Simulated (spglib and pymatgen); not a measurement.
YbI₂ in P-3m1

Space group P-3m1 (No. 164); a = b = 4.496 Å, c = 7.697 Å, α = β = 90.00°, γ = 120.00°

| atom | site | symmetry | x | y | z |
|---|---|---|---|---|---|
| Yb | 1a | -3m. | 0.0000 | 0.0000 | 0.0000 |
| I | 2d | 3m. | 0.6667 | 0.3333 | 0.2309 |

In a 2×2×2 supercell of the conventional cell, repeated periodically, the Yb atom at (0.0000, 0.0000, 0.0000) of the first cell is replaced by Sc; no atom relaxes.

Give the symmetry of the changed crystal and its independent sites.

Trigonal, point group -3m (order 12, from 12), Pearson symbol hP24. Sites in one of the equivalent settings:

Space group P-3m1 (No. 164); a = 8.9914 Å, b = 8.9914 Å, c = 15.3941 Å, α = 90.00°, β = 90.00°, γ = 120.00°

```json
[
 {"atom": "Sc", "site": "1a", "symmetry": "-3m.", "x": "0.0000", "y": "0.0000", "z": "0.0000"},
 {"atom": "Yb", "site": "1b", "symmetry": "-3m.", "x": "0.0000", "y": "0.0000", "z": "0.5000"},
 {"atom": "Yb", "site": "3e", "symmetry": ".2/m.", "x": "0.0000", "y": "0.5000", "z": "0.0000"},
 {"atom": "Yb", "site": "3f", "symmetry": ".2/m.", "x": "0.5000", "y": "0.5000", "z": "0.5000"},
 {"atom": "I", "site": "6i", "symmetry": ".m.", "x": "0.1667", "y": "0.3333", "z": "0.3846"},
 {"atom": "I", "site": "6i", "symmetry": ".m.", "x": "0.3333", "y": "0.1667", "z": "0.1154"},
 {"atom": "I", "site": "2d", "symmetry": "3m.", "x": "0.6667", "y": "0.3333", "z": "0.3846"},
 {"atom": "I", "site": "2d", "symmetry": "3m.", "x": "0.3333", "y": "0.6667", "z": "0.1154"}
]
```

The structure is the DFT-relaxed one (GGA, GGA+U or r2SCAN) of Materials Project entry mp-570418. Analysis: spglib and pymatgen, 0.01 Å.
